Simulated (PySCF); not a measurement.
Gas-phase reaction: BH3 + 2 N = HBNH + NH

Energies from PySCF (xtb for GFN2), thermal terms from the rigid-rotor harmonic-oscillator model, ideal gas at 1 bar. † marks an energy on the PBE0/def2-TZVP geometry and frequencies; other levels use their own. MP2 and CCSD(T) freeze the core. Open shells (unrestricted): N (multiplicity 4), NH (multiplicity 3); the rest are closed-shell singlets. GFN2 has no spin-polarisation term. HBNH: computed as isolated molecules; such fragments, hydroxides, amides, oligomers or adducts are transient or little studied in the gas. MP2 isn't extrapolated to the basis-set limit. CCSD(T) isn't extrapolated to the basis-set limit.

```json
[
 {"level": "BLYP/def2-TZVP†", "ΔH°(298 K), kJ": "-693"},
 {"level": "CCSD(T)/def2-TZVPP†", "ΔH°(298 K), kJ": "-591"},
 {"level": "GFN2-xTB", "ΔH°(298 K), kJ": "-1095"},
 {"level": "HF/def2-TZVP†", "ΔH°(298 K), kJ": "?"},
 {"level": "M06-2X/def2-TZVP†", "ΔH°(298 K), kJ": "-635"},
 {"level": "MP2/def2-SVP†", "ΔH°(298 K), kJ": "-587"},
 {"level": "MP2/def2-TZVPP†", "ΔH°(298 K), kJ": "-624"},
 {"level": "PBE/def2-SVP", "ΔH°(298 K), kJ": "?"},
 {"level": "PBE/def2-TZVP†", "ΔH°(298 K), kJ": "?"},
 {"level": "r2SCAN/def2-TZVP†", "ΔH°(298 K), kJ": "-635"},
 {"level": "LDA/def2-TZVP†", "ΔH°(298 K), kJ": "?"}
]
```

Task: Some entries are withheld; supply them.

Result: 
- HF/def2-TZVP†, ΔH°(298 K), kJ: -263
- PBE/def2-SVP, ΔH°(298 K), kJ: -719
- PBE/def2-TZVP†, ΔH°(298 K), kJ: -713
- LDA/def2-TZVP†, ΔH°(298 K), kJ: -808
